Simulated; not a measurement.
# The 1T-MgBrI bilayer (AA) between two gates, part 3 of 3

How do the bands of the 1T-MgBrI bilayer (AA) follow a displacement field between two gates?

Plane-wave DFT, r2SCAN-D4, built-in PAW.

So far, gap on the k-mesh (eV): step 2 (relaxing the slab) 4.17; step 4 (gated layer, displacement field 0.905 V/nm) 4.10; step 5 (gated layer, displacement field 1.81 V/nm) 4.00; step 6 (gated layer, displacement field 2.71 V/nm) 3.88; step 7 (gated layer, displacement field 3.62 V/nm) 3.74.

**8. Gated layer, displacement field -1.81 V/nm**

Contents of input.yaml:

```yaml
crystal:
  lattice:
    - [4.0168551219, 0.0, 0.0]
    - [-2.0084275609, 3.4786985789, 0.0]
    - [0.0, 0.0, 48.1104345067]
  atoms:
    - { symbol: I, position: [0.6666666667, 0.3333333333, 0.3980425493] }
    - { symbol: Mg, position: [0.0, 0.0, 0.433850376] }
    - { symbol: Br, position: [0.3333333333, 0.6666666667, 0.4636106208] }
    - { symbol: I, position: [0.6666666667, 0.3333333333, 0.5363489416] }
    - { symbol: Mg, position: [0.0, 0.0, 0.5721546842] }
    - { symbol: Br, position: [0.3333333333, 0.6666666667, 0.6019574507] }
  periodic: [true, true, false]
  symmetry: { detect: true }
kpoints:
  mp_grid: { grid: [24, 24, 1] }
  band_path:
    path: [[0, 0, 0], [0.5, 0, 0], [0.33333333, 0.33333333, 0], [0, 0, 0]]
    npoints: 16
hamiltonian:
  xc: r2scan
  dispersion: d4
scf:
  occupations: { method: fermi_dirac, width: 0.02585 }
  convergence: { dr2_threshold: 1.0e-10 }
output:
  forces: true
  eigenvalues: true
  dos: { projected: true, e_range: [-3, 3], de: 0.01 }
  write_potential: true
  write_density: true
  volumetric_format: npy
  elf: true
external_charges:
  - { charge: 0, barrier: 10, axis: 3, height: 33.46, sigma: 0.25 }
  - { charge: 0.013973, axis: 3, height: 34.96, sigma: 0.5 }
  - { charge: 0, barrier: 10, axis: 3, height: 14.65, sigma: 0.25 }
  - { charge: -0.013973, axis: 3, height: 13.15, sigma: 0.5 }
```

Started as:

```console
$ dft run input.yaml --threads 4 --pin off --max-ram 12288MiB --backend cpu --events-out ev --progress --plain --runs-dir out
```

Numbers of over 12 decimals in the logs are rounded to 6 here.

The program printed:

```text
[...]
Crystal: 6 atoms, lattice volume = 672.268 Å³
Basis set: ecut = 500 eV, 17221 PW (Γ), exchange–correlation on 120×120×1440 points (64 copies of the dense FFT grid, shifted against one another)
Bands: 41, of which v1, the nominal top of the filled ones, is band 34 counted from 1 (33 counted from 0)
Symmetry: 6 space group operations
[...]
k-points: 61 of 576 (time reversal used)
[...]
--- Band table (eV; the first three rows and the last of 61) ---
  k-point 0: bands = [... 30 lower, -6.6400, -6.6400, -6.2794, -6.2794, -2.4293, -1.8526, -0.7852, -0.4571, ... 3 higher]
  k-point 1: bands = [... 30 lower, -6.7189, -6.6548, -6.3593, -6.2943, -2.3636, -1.7945, -0.7020, -0.3745, ... 3 higher]
  k-point 2: bands = [... 30 lower, -6.9341, -6.6978, -6.5779, -6.3374, -2.1813, -1.6344, -0.4891, -0.1629, ... 3 higher]
  k-point 60: bands = [... 30 lower, -8.2485, -7.8044, -7.7750, -7.3559, -1.4516, -0.8972, 0.2174, 0.7131, ... 3 higher]
[key lines of the parts left out:]
SCF converged after 11 iterations
Free energy (F): -24503.663655 eV
Fermi energy:    -4.333267 eV
```

Wall time 2.8 min (4 threads of Arm Neoverse V2, shared host); peak memory 3.1 GiB; 11 min of CPU time.

The gap, the smaller of path and mesh, is 3.850 eV.

**9. The series together**

This step: plane-wave DFT, r2SCAN-D4, built-in PAW; response to a displacement field between two gates.

The potential behind each gate is read from every run and counted from the uncharged case.

Numbers from this step:

```
electrostatic distance between the gates : 12.55 Å
geometric distance between the gates     : 21.81 Å
```

Electron's potential behind the upper gate less behind the lower, less the value without field. Table of step of the electron's potential energy between the gates by displacement field D/eps0:

```tsv
displacement field D/eps0 (V/nm)	step of the electron's potential energy between the gates (eV)
-1.81	-2.27
0.00	0
0.90	1.14
1.81	2.27
2.71	3.41
3.62	4.54
```

The smaller of the gaps on the path and on the k-mesh, counted as 0 under 0.03 eV. The gap by displacement field D/eps0:

```tsv
displacement field D/eps0 (V/nm)	gap (eV)
-1.81	3.85
0.00	4.17
0.90	4.10
1.81	4.00
2.71	3.88
3.62	3.74
```

By hand: 3.62 V/nm over the 21.81 Å between the sheets would give 7.89 V in vacuum; the run has 4.54 V, as over 12.54 Å.

**10. The same run with other settings**

This step: plane-wave DFT, r2SCAN-D4, built-in PAW.

A run with a changed input: it repeats the earlier run at 0.905 V/nm with basis.ecutwfc to 14.7 Ry and kpoints.mp_grid.grid from [24, 24, 1] to [12, 12, 1].

input.yaml, the sections that differ from step 8:

```yaml
kpoints:
  mp_grid: { grid: [12, 12, 1] }
  band_path:
    path: [[0, 0, 0], [0.5, 0, 0], [0.33333333, 0.33333333, 0], [0, 0, 0]]
    npoints: 16
output:
  forces: true
  eigenvalues: true
  write_potential: true
  write_density: true
  volumetric_format: npy
external_charges:
  - { charge: 0, barrier: 10, axis: 3, height: 33.46, sigma: 0.25 }
  - { charge: -0.006987, axis: 3, height: 34.96, sigma: 0.5 }
  - { charge: 0, barrier: 10, axis: 3, height: 14.65, sigma: 0.25 }
  - { charge: 0.006987, axis: 3, height: 13.15, sigma: 0.5 }
basis:
  ecutwfc: "14.7 Ry"
# crystal, hamiltonian, scf: as in step 8
```

The program printed:

```text
Warning: basis.ecutwfc = 200.003689 eV is below the records' recommended 500 eV, and the density's cutoff is lower with it unless basis.ecutrho_ratio is high enough to keep the records' density cutoff: compare with a run at a higher cutoff
[...]
Crystal: 6 atoms, lattice volume = 672.268 Å³
Basis set: ecut = 200.003689 eV, 4347 PW (Γ), exchange–correlation on 80×80×900 points (64 copies of the dense FFT grid, shifted against one another)
Bands: 41, of which v1, the nominal top of the filled ones, is band 34 counted from 1 (33 counted from 0)
Symmetry: 6 space group operations
[...]
k-points: 19 of 144 (time reversal used)
[...]
SCF iter   1: F=—  HF=-24479.743065 eV  |F-HF|=—  |Δ(HF+E_count)|=         —  Δρ=1.54e-2  dr2=7.66e-1  dr2_τ=1.94e-1  ethr=1.77e-3  ⟨swp⟩=23.7  Hψ=6892  notcnv=0  defer=8
[...]
SCF iter  11: F=-24479.034735 eV  HF=-24479.034735 eV  |F-HF|=3.93e-10  |Δ(HF+E_count)|=   2.39e-9  Δρ=1.01e-7  dr2=4.95e-11  dr2_τ=2.28e-12  ethr=1.00e-12  ⟨swp⟩=22.8  Hψ=6666  notcnv=0
SCF 1 converged in 11 iterations: F = -24479.034735 eV  dr2 = 4.95e-11
[...]
SCF converged after 11 iterations
Free energy (F): -24479.034735 eV
[...]
Internal energy: -24479.034735 eV  (E = F + TS)
E sigma→0 (E₀):  -24479.034735 eV
Fermi energy:    -4.689275 eV
[...]
--- Forces (eV/Å), atoms and charges each counted from 1 ---
  atom   1  I     -0.00000000    -0.00000000    -0.14851891
  atom   2  Mg     0.00000000     0.00000000     0.24734957
  atom   3  Br     0.00000000     0.00000000    -0.06729413
  atom   4  I     -0.00000000    -0.00000000    -0.18261433
  atom   5  Mg     0.00000000     0.00000000     0.26216845
  atom   6  Br     0.00000000     0.00000000    -0.10799783
  external charge   1     0.00000000     0.00000000     0.00196234
  external charge   2     0.00000000     0.00000000    -0.00052614
  external charge   3     0.00000000     0.00000000    -0.00458165
  external charge   4     0.00000000     0.00000000     0.00008243
  max |Σ_I F_I| component, the external charges' with the atoms': 2.98e-5 eV/Å
--- Band table (eV; the first three rows and the last of 19) ---
  k-point 0: bands = [... 30 lower, -7.0056, -7.0056, -6.7894, -6.7894, -2.6146, -2.0553, -1.2447, -0.9478, ... 3 higher]
  k-point 1: bands = [... 30 lower, -7.2940, -7.0824, -7.0603, -6.8439, -2.3656, -1.8482, -0.9429, -0.6457, ... 3 higher]
  k-point 2: bands = [... 30 lower, -7.7072, -7.6381, -7.2102, -6.9910, -1.8340, -1.4585, -0.6468, -0.3502, ... 3 higher]
  k-point 18: bands = [... 30 lower, -8.5238, -8.1409, -8.1192, -7.7960, -1.7195, -1.2789, -0.0853, 0.4774, ... 3 higher]
```

Elapsed: 17 s, on 4 threads; peak memory 0.85 GiB; 66 s of CPU time.

```tsv
quantity	this run	earlier run	difference
gap along the path (eV)	4.175	4.101	0.073
smallest direct gap along the path (eV)	4.175	4.101	0.073
gap on the k-mesh (eV)	4.175	4.101	0.073
potential beyond the upper barrier and gate, less the barrier, from the Fermi level (eV)	5.215	4.990	0.22
```

What moves beyond 0.01 in its unit (for the dipole 0.5 % and 5e-5 e·Å): potential beyond the upper barrier and gate, less the barrier, from the Fermi level (+0.225 eV), gap along the path (+0.0734 eV), smallest direct gap along the path (+0.0734 eV) and gap on the k-mesh (+0.0734 eV).

The change shows in the results, which are not taken further.

**11. The same run with other settings: scf.lower_state_search = "standard"**

Another changed input: it repeats the earlier run at 0.905 V/nm with scf.lower_state_search to standard.

Edit input.yaml of step 10 so:

```diff
@@ -15,3 +15,3 @@
 kpoints:
-  mp_grid: { grid: [12, 12, 1] }
+  mp_grid: { grid: [24, 24, 1] }
   band_path:
@@ -25,2 +25,3 @@
   convergence: { dr2_threshold: 1.0e-10 }
+  lower_state_search: standard
 output:
@@ -36,3 +37 @@
   - { charge: 0.006987, axis: 3, height: 13.15, sigma: 0.5 }
-basis:
-  ecutwfc: "14.7 Ry"
```

The program printed:

```text
[...]
Crystal: 6 atoms, lattice volume = 672.268 Å³
Basis set: ecut = 500 eV, 17221 PW (Γ), exchange–correlation on 120×120×1440 points (64 copies of the dense FFT grid, shifted against one another)
Bands: 41, of which v1, the nominal top of the filled ones, is band 34 counted from 1 (33 counted from 0)
Symmetry: 6 space group operations
[...]
k-points: 61 of 576 (time reversal used)
[...]
SCF iter   1: F=-24503.647204 eV  HF=-24503.600882 eV  |F-HF|=4.63e-2  |Δ(HF+E_count)|=         —  Δρ=2.20e-3  dr2=4.37e-2  dr2_τ=8.64e-3  ethr=1.77e-3  ⟨swp⟩=25.3  Hψ=23633  notcnv=0  defer=23
[...]
SCF iter  11: F=-24503.674304 eV  HF=-24503.674304 eV  |F-HF|=1.67e-10  |Δ(HF+E_count)|=  9.82e-10  Δρ=2.83e-8  dr2=8.75e-12  dr2_τ=2.56e-13  ethr=1.00e-12  ⟨swp⟩=27.5  Hψ=19745  notcnv=0
SCF 1 converged in 11 iterations: F = -24503.674304 eV  dr2 = 8.75e-12
[...]
SCF converged after 11 iterations
Free energy (F): -24503.674304 eV
[...]
Internal energy: -24503.674304 eV  (E = F + TS)
E sigma→0 (E₀):  -24503.674304 eV
Fermi energy:    -4.405383 eV
[...]
--- Forces (eV/Å), atoms and charges each counted from 1 ---
  atom   1  I     -0.00000000     0.00000000    -0.01727120
  atom   2  Mg    -0.00000000     0.00000000     0.04408760
  atom   3  Br     0.00000000    -0.00000000    -0.02687259
  atom   4  I     -0.00000000    -0.00000000    -0.01877791
  atom   5  Mg    -0.00000000    -0.00000000     0.04436885
  atom   6  Br     0.00000000     0.00000000    -0.02525317
  external charge   1     0.00000000     0.00000000     0.00013829
  external charge   2     0.00000000     0.00000000    -0.00031611
  external charge   3     0.00000000     0.00000000    -0.00041324
  external charge   4     0.00000000     0.00000000     0.00031607
  max |Σ_I F_I| component, the external charges' with the atoms': 6.59e-6 eV/Å
--- Band table (eV; the first three rows and the last of 61) ---
  k-point 0: bands = [... 30 lower, -6.6749, -6.6749, -6.4774, -6.4774, -2.3762, -1.8408, -0.8554, -0.5977, ... 3 higher]
  k-point 1: bands = [... 30 lower, -6.7535, -6.6897, -6.5566, -6.4921, -2.3093, -1.7845, -0.7716, -0.5150, ... 3 higher]
  k-point 2: bands = [... 30 lower, -6.9662, -6.7731, -6.7324, -6.5344, -2.1241, -1.6299, -0.5540, -0.3033, ... 3 higher]
  k-point 60: bands = [... 30 lower, -8.2359, -7.8689, -7.8283, -7.5116, -1.4491, -1.0163, 0.1372, 0.7634, ... 3 higher]
```

It took 2.7 min on 4 threads; peak memory 3 GiB; 11 min of CPU time.

Numbers from this step:

- gap on the k-mesh: 4.101 eV
- gap along the path: 4.101 eV
- smallest direct gap along the path: 4.101 eV
- gap, the smaller of path and mesh: 4.101 eV
- potential beyond the upper barrier and gate, less the barrier, from the Fermi level: 4.990 eV

Electronic bands along the path, in eV, zero at the Fermi level of the run, which the smearing sets inside the gap:

```tsv
point	band 31	band 32	band 33	band 34	band 35	band 36	band 37	band 38
Γ	-2.27	-2.27	-2.07	-2.07	2.03	2.56	3.55	3.81
halfway	-3.35	-3.00	-2.67	-2.46	2.99	3.25	3.86	4.24
M	-3.44	-3.21	-3.00	-2.80	2.19	2.40	3.76	3.92
halfway	-3.54	-3.41	-3.27	-3.13	2.77	2.95	4.55	4.70
K	-3.83	-3.46	-3.42	-3.11	2.96	3.39	4.54	5.17
halfway	-3.38	-3.12	-2.92	-2.79	3.33	3.54	4.34	4.52
Γ	-2.27	-2.27	-2.07	-2.07	2.03	2.56	3.55	3.81
```

```tsv
quantity	this run	earlier run	difference
gap along the path (eV)	4.101	4.101	0
smallest direct gap along the path (eV)	4.101	4.101	0
gap on the k-mesh (eV)	4.101	4.101	0
potential beyond the upper barrier and gate, less the barrier, from the Fermi level (eV)	4.990	4.990	0
```

Nothing in the table moves by 0.01 in its unit.

**12. Outcome**

| Property | Result |
| --- | --- |
| gap with uncharged gates | 4.17 eV |
| electrostatic distance between the gates | 12.5 Å |
| geometric distance between the gates | 21.8 Å |
| gap at 3.62 V/nm | 3.74 eV |

In words: The gap goes from 4.17 to 3.74 eV at 3.6 V/nm. The layers screen the field: the voltage is that of a vacuum gap 9.3 Å narrower than the real distance. The gates are charged sheets behind model barriers, not atoms. Gaps are the smaller of those on the path and on the mesh; band edges between these points would make them smaller still. Spin-orbit coupling is left out, which matters for the bands of elements this heavy.

[Logs are printed without paths, hosts, clocks, repeated set-up lines and the standing remarks that a program may print on its own settings, such as how far it seeks lower states.]

[Hosts, paths, dates, database ids (printed as entryN), source tags and the programs' standing remarks are cut or masked in the printed files.]

[Maps of the electrostatic potential energy from the program leave out the sawtooth potential of an applied field or a dipole correction, so their vacuum need not be flat; planar profiles and work functions include it.]
